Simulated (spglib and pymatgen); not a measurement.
```yaml
crystal:
  lattice:
    - [7.27408, 0.00000, 0.00000]
    - [-3.63704, 6.29954, 0.00000]
    - [0.00000, 0.00000, 3.48515]
  atoms:
    - { symbol: Mg, position: [0.38621, 0.38621, 0.00000] }
    - { symbol: Mg, position: [0.00000, 0.61379, 0.00000] }
    - { symbol: Mg, position: [0.61379, 0.00000, 0.00000] }
    - { symbol: Ga, position: [0.72181, 0.72181, 0.50000] }
    - { symbol: Ga, position: [0.00000, 0.27819, 0.50000] }
    - { symbol: Ga, position: [0.27819, 0.00000, 0.50000] }
    - { symbol: Au, position: [0.00000, 0.00000, 0.00000] }
    - { symbol: Au, position: [0.66667, 0.33333, 0.50000] }
    - { symbol: Au, position: [0.33333, 0.66667, 0.50000] }
```

Question: Compute the reciprocal basis b1, b2, b3 (a_i·b_j = 2π δ_ij).

Answer: rows in 1/Å:
```
0.8638  0.4987  0.0000
0.0000  0.9974  0.0000
0.0000  0.0000  1.8028
```

Zone volume 1.553 Å⁻³.

Question: How many irreducible k-points remain of a Γ-centred 12×12×14 mesh, with time reversal?

Answer: 152 of 2016.

Question: Give a standard band path and its points in this reciprocal basis.

Answer: This is not unique; one that fits is the path of Hinuma et al. (seekpath, lattice type hP2): Γ–M, M–K, K–Γ, Γ–A, A–L, L–H, H–A, L–M, H–K.

```
point      k1      k2      k3
-----  ------  ------  ------
Γ      0.0000  0.0000  0.0000
M      0.5000  0.0000  0.0000
K      0.3333  0.3333  0.0000
A      0.0000  0.0000  0.5000
L      0.5000  0.0000  0.5000
H      0.3333  0.3333  0.5000
```

Structure: Materials Project mp-1080605, relaxed with DFT. Worked out with spglib and pymatgen to 0.01 Å.
